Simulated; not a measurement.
A self-consistent single point of a (001) slab of Zr3Ta (parent structure as set up here; 8 atoms in the cell) with the unnamed code.

Computed with PBE (plane waves, PAW; the unnamed code).

The change in words: vacuum of 8 angstrom (first run: 14 Å). Reference geometry:
```yaml
crystal:
  lattice:
    - [4.37009, 0.00000, 0.00000]
    - [0.00000, 4.37009, 0.00000]
    - [0.00000, 0.00000, 21.30060]
  atoms:
    - { symbol: Zr, position: [0.50000, 0.50000, 0.67137] }
    - { symbol: Zr, position: [0.00000, 0.50000, 0.32863] }
    - { symbol: Zr, position: [0.50000, 0.00000, 0.32863] }
    - { symbol: Zr, position: [0.00000, 0.00000, 0.44288] }
    - { symbol: Zr, position: [0.50000, 0.00000, 0.55712] }
    - { symbol: Zr, position: [0.00000, 0.50000, 0.55712] }
    - { symbol: Ta, position: [0.00000, 0.00000, 0.67137] }
    - { symbol: Ta, position: [0.50000, 0.50000, 0.44288] }
```

Reference input (self-consistent single point, DFT, PBE, plane waves, default PAW files): kpoints.mp_grid.grid = 5 5 1; hamiltonian.xc = pbe; hamiltonian.pseudopotentials = {kind: paw} (the program's default PAW files); scf.occupations.method = fermi_dirac; scf.occupations.width = 0.1 eV. This run's input differs from it in these lines:

Input for the unnamed code:
```diff
@@ -5,12 +5,12 @@
     - [0.000000, 4.370094, 0.000000]
-    - [0.000000, 0.000000, 21.300600]
+    - [0.000000, 0.000000, 15.300610]
   atoms:
-    - { symbol: Zr, position: [0.500000, 0.500000, 0.671371] }
-    - { symbol: Zr, position: [0.000000, 0.500000, 0.328629] }
-    - { symbol: Zr, position: [0.500000, 0.000000, 0.328629] }
-    - { symbol: Zr, position: [0.000000, 0.000000, 0.442875] }
-    - { symbol: Zr, position: [0.500000, 0.000000, 0.557120] }
-    - { symbol: Zr, position: [0.000000, 0.500000, 0.557120] }
-    - { symbol: Ta, position: [0.000000, 0.000000, 0.671371] }
-    - { symbol: Ta, position: [0.500000, 0.500000, 0.442875] }
+    - { symbol: Zr, position: [0.500000, 0.500000, 0.738573] }
+    - { symbol: Zr, position: [0.000000, 0.500000, 0.261427] }
+    - { symbol: Zr, position: [0.500000, 0.000000, 0.261427] }
+    - { symbol: Zr, position: [0.000000, 0.000000, 0.420474] }
+    - { symbol: Zr, position: [0.500000, 0.000000, 0.579519] }
+    - { symbol: Zr, position: [0.000000, 0.500000, 0.579519] }
+    - { symbol: Ta, position: [0.000000, 0.000000, 0.738573] }
+    - { symbol: Ta, position: [0.500000, 0.500000, 0.420474] }
 kpoints:
```

Output, abridged:

```
SCF iter   1: F=—  HF=-44962.088446 eV  |F-HF|=—  |Δ(HF+E_count)|=         —  Δρ=7.60e-3  dr2=3.02e0  ethr=1.77e-3  ⟨swp⟩=10.0  Hψ=1479  notcnv=0
all-band conjugate gradients solve this SCF's bands
preconditioner: auto → LDOS
SCF iter   2: F=—  HF=-44962.035315 eV  |F-HF|=—  |Δ(HF+E_count)|=   5.31e-2  Δρ=3.39e-3  dr2=2.46e-1  ethr=1.77e-3  ⟨swp⟩=2.2  Hψ=423  notcnv=0  defer=1
   [... lines left out ...]
SCF iter   7: F=—  HF=-44962.029356 eV  |F-HF|=—  |Δ(HF+E_count)|=   1.17e-6  Δρ=9.26e-6  dr2=6.93e-7  ethr=7.03e-9  ⟨swp⟩=2.0  Hψ=599  notcnv=0
SCF iter   8: F=-44962.029356 eV  HF=-44962.029356 eV  |F-HF|=3.56e-8  |Δ(HF+E_count)|=   1.90e-7  Δρ=3.31e-6  dr2=6.67e-8  ethr=1.02e-10  ⟨swp⟩=11.2  Hψ=1578  notcnv=0
the search or the solves at the SCF's close seem to have found levels that the self-consistency loop had missed (the run counts 1) …
SCF 1 converged in 8 iterations: F = -44962.029356 eV  dr2 = 6.67e-8
Free energy (F): -44962.029356 eV
Internal energy: -44961.593329 eV  (E = F + TS)
E sigma→0 (E₀):  -44961.811342 eV
Entropy (-TS):   -0.436027 eV (-54.503 meV/atom)
Fermi energy:    7.560365 eV
--- Forces (eV/Å), atoms counted from 1 ---
  atom   1  Zr     0.00000000     0.00000000    -0.31540788
  atom   2  Zr    -0.00000000     0.00000000     1.13172503
  atom   3  Zr     0.00000000     0.00000000     1.13172503
  atom   4  Zr    -0.00000000     0.00000000    -0.79824506
  atom   5  Zr     0.00000000     0.00000000     0.79820756
  atom   6  Zr     0.00000000     0.00000000     0.79820756
  atom   7  Ta     0.00000000     0.00000000    -1.87089347
  atom   8  Ta     0.00000000     0.00000000    -0.87545973
--- Stress (GPa, compression-positive) ---
       -6.835168       0.000000       0.000000
        0.000000      -6.835168       0.000000
        0.000000       0.000000      -6.854086
  P = ⅓ Tr σ = -6.8415 GPa (-68.415 kbar)
  The stress holds the Pulay correction. Without it, at fixed plane waves, as pw.x and ABINIT print it: P = -6.8550 GPa
```

The run converged in 8 iterations. Against the reference run the free energy drops by 1.5 meV/atom and the largest force hardly changes (1.874 to 1.871 eV/Å).

The starting cell was generated: these elements placed on a structure prototype, without a prior relaxation; it need not be a known phase or ordering of this composition. The slab is cut from that crystal, and its faces are unrelaxed. Spin-orbit coupling is off. Spin polarisation is off. The two faces of this cut differ, and no dipole correction was used. Forces in this geometry exceed 1 eV/Å.
